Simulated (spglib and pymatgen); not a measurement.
Space group Fm-3m (No. 225); a = b = c = 6.3646 Å, α = β = γ = 90.00°

```json
[
 {"atom": "Nd", "site": "4a", "symmetry": "m-3m", "x": "0.0000", "y": "0.0000", "z": "0.0000"},
 {"atom": "Te", "site": "4b", "symmetry": "m-3m", "x": "0.5000", "y": "0.5000", "z": "0.5000"}
]
```

Question: Do the factor-group analysis of the Γ-point phonons.

Answer: Point group m-3m, 2 atoms in the primitive cell, 6 modes. Γ = 2T1u. Acoustic: T1u. IR active: T1u. Raman active: none. Silent: none. (Labels as in phonopy's character tables, standard setting.)

Coordinates from mp-570 of the Materials Project (computed, not measured). Analysis: spglib and pymatgen, 0.01 Å.
